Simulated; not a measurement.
Energy landscape of H2Al, doublet: symmetric bend, bond length relaxed. Scanned: H-Al-H angle. Other coordinates (Al-H bond length) were minimised at B3LYP/def2-TZVP.

Calculation: full CI/aug-cc-pVDZ, frozen core.

Scanned values (°): 172.27, 164.75, 156.61, 147.67, 138.36, 130.30, 125.91, 116.53, 107.21, 100.02, 91.06, 82.25, 77.82, 67.21, 60.

### Question
Describe the profile: where are the wells and the tops?

### Answer
Lower than their neighbours: 116.53° (0.0 kJ/mol). Higher than their neighbours: 172.27° (86.5 kJ/mol, end of the scan), 60° (169.2 kJ/mol, end of the scan). The whole profile spans 169.2 kJ/mol.

The scan ran from 180.0 to 60.0; beyond the range shown the relaxed coordinates jump or full CI changes its symmetry label.
